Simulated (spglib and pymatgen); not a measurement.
Simulated powder pattern, Co Kα, λ = 1.79026 Å (kinematic, ideal powder, no thermal factors, no anomalous dispersion; the 14 strongest lines at most, above 1 %, up to 2θ = 90°):

| 2θ (°) | I/Imax (%) |
|---|---|
| 25.04 | 15 |
| 26.30 | 100 |
| 31.21 | 14 |
| 32.87 | 15 |
| 32.89 | 23 |
| 33.11 | 34 |
| 33.94 | 14 |
| 34.48 | 39 |
| 35.29 | 40 |
| 35.38 | 35 |
| 38.12 | 17 |
| 41.75 | 39 |
| 44.80 | 15 |
| 54.83 | 20 |

Problem. Which structure gives this pattern?
A) SnPb4S5, I4/mmm (No. 139), a = b = 4.2085 Å, c = 30.0875 Å, α = β = γ = 90.00°
B) Ca2SnS4, Cmmm (No. 65), a = 8.1490 Å, b = 11.2960 Å, c = 3.8581 Å, α = β = γ = 90.00°
C) Ga2Sn2S5, Pna2₁ (No. 33), a = 12.5670 Å, b = 6.3247 Å, c = 10.9633 Å, α = β = γ = 90.00°
D) Sr2SnS5, P2₁2₁2 (No. 18), a = 11.7787 Å, b = 15.8119 Å, c = 4.1039 Å, α = β = γ = 90.00°

Solution. C, Ga2Sn2S5, Pna2₁ (No. 33), a = 12.5670 Å, b = 6.3247 Å, c = 10.9633 Å, α = β = γ = 90.00°

Other candidates: Sr2SnS5, DFT-relaxed, Materials Project mp-1218773; Ca2SnS4, DFT-relaxed, Materials Project mp-866818; SnPb4S5, DFT-relaxed, Materials Project mp-1218954.

The structure is the DFT-relaxed one (GGA, GGA+U or r2SCAN) of Materials Project entry mp-14280. Analysis: spglib and pymatgen, 0.01 Å.
